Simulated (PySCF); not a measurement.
Gas-phase reaction: Si + 3 H + C2H5F + CH → (CH3)3SiF

Method: PySCF energies plus ideal-gas RRHO corrections (1 bar). † marks an energy on the PBE0/def2-TZVP geometry and frequencies; other levels use their own. 6-31G* has spherical d functions here. Open shells (unrestricted): Si (multiplicity 3), H (multiplicity 2), CH (multiplicity 2); the rest are closed-shell singlets. Spin-orbit splitting is ignored; it lowers the true energy and changes the entropy of Si, CH. B3LYP is the form with VWN-RPA correlation. Warning, spin contamination: CH (B3LYP/def2-TZVP†, BLYP/def2-TZVP†, M06-2X/def2-TZVP†, PBE/def2-SVP, PBE0/def2-SVP†, r2SCAN/def2-TZVP†, LDA/def2-TZVP†).

```tsv
level	ΔH°(298 K), kJ
B3LYP/6-31G*	…
B3LYP/def2-TZVP†	-1950
BLYP/def2-TZVP†	…
M06-2X/def2-TZVP†	…
PBE/def2-SVP	-1954
PBE0/def2-SVP†	-1954
r2SCAN/def2-TZVP†	…
LDA/def2-TZVP†	-2193
```

What belongs in the gaps?


- B3LYP/6-31G*, ΔH°(298 K), kJ: -1939
- BLYP/def2-TZVP†, ΔH°(298 K), kJ: -1911
- M06-2X/def2-TZVP†, ΔH°(298 K), kJ: -1994
- r2SCAN/def2-TZVP†, ΔH°(298 K), kJ: -2001
